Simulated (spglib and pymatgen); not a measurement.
## Sc2TiO5: a form to analyse

Space group Cmc2₁ (No. 36); a = 3.8544 Å, b = 10.1626 Å, c = 10.2611 Å, α = β = γ = 90.00°

| atom | site | symmetry | x | y | z |
|---|---|---|---|---|---|
| Sc | 4a | m.. | 0.0000 | 0.3628 | 0.4367 |
| Sc | 4a | m.. | 0.0000 | 0.6941 | 0.2494 |
| Ti | 4a | m.. | 0.0000 | 0.3663 | 0.0593 |
| O | 4a | m.. | 0.0000 | 0.5540 | 0.3915 |
| O | 4a | m.. | 0.0000 | 0.1851 | 0.5697 |
| O | 4a | m.. | 0.0000 | 0.2715 | 0.2413 |
| O | 4a | m.. | 0.0000 | 0.1996 | 0.9329 |
| O | 4a | m.. | 0.0000 | 0.5371 | 0.1191 |

Treat the ions as point charges Sc +3, Ti +4, O -2: what are the Madelung potentials and the lattice sum per formula unit?

Ewald energy -310.89 eV per Sc2TiO5 (-29996 kJ/mol). Potentials: Sc (4a at 0.000, 0.363, 0.437) -33.03 V, Sc (4a at 0.000, 0.694, 0.249) -33.15 V, Ti (4a) -43.32 V, O (4a at 0.000, 0.554, 0.391) 24.31 V, O (4a at 0.000, 0.185, 0.570) 26.29 V, O (4a at 0.000, 0.271, 0.241) 24.92 V, O (4a at 0.000, 0.200, 0.933) 25.28 V, O (4a at 0.000, 0.537, 0.119) 24.18 V (zero of potential: the cell average). This is the point-charge term alone, without repulsion, polarisation or covalency.

Coordinates from mp-753401 of the Materials Project (computed, not measured). Analysis: spglib and pymatgen, 0.01 Å.
